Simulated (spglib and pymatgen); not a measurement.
Sr2Ti2Bi2OF2 structure problem

The cell below is in an arbitrary setting: basis, origin, orientation and order of atoms are not standard.

```cif
data_Bi2F2OSr2Ti2
_chemical_formula_sum 'Bi2 F2 O1 Sr2 Ti2'
_space_group_name_H-M_alt 'P 1'
_space_group_IT_number 1
_cell_length_a 11.41281
_cell_length_b 22.06765
_cell_length_c 12.81720
_cell_angle_alpha 149.413
_cell_angle_beta 18.453
_cell_angle_gamma 165.193
loop_
_space_group_symop_operation_xyz
  'x, y, z'
loop_
_atom_site_label
_atom_site_type_symbol
_atom_site_fract_x
_atom_site_fract_y
_atom_site_fract_z
_atom_site_occupancy
Bi1 Bi 0.39513 0.65556 0.81433 1
Bi2 Bi 0.39513 0.85014 0.81433 1
F1 F 0.89513 0.00285 0.31433 1
F2 F 0.89513 0.50285 0.31433 1
O1 O 0.39513 0.25285 0.81433 1
Sr1 Sr 0.39513 0.43841 0.81433 1
Sr2 Sr 0.39513 0.06729 0.81433 1
Ti1 Ti 0.89513 0.25285 0.31433 1
Ti2 Ti 0.89513 0.75285 0.31433 1
```

Find the space group, the conventional cell and the occupied Wyckoff positions.

Tetragonal, point group 4/mmm, Pearson symbol tI18; the primitive cell holds 9 atoms. Sites, in one of the equivalent choices of origin:

Space group I4/mmm (No. 139); a = b = 4.1248 Å, c = 22.0676 Å, α = β = γ = 90.00°

```csv
atom,site,symmetry,x,y,z
Sr,4e,4mm,0.0000,0.0000,0.3144
Ti,4c,mmm.,0.0000,0.5000,0.0000
Bi,4e,4mm,0.0000,0.0000,0.0973
O,2b,4/mmm,0.0000,0.0000,0.5000
F,4d,-4m2,0.0000,0.5000,0.2500
```

Structure: Materials Project mp-1078216, relaxed with DFT. Worked out with spglib and pymatgen to 0.01 Å.
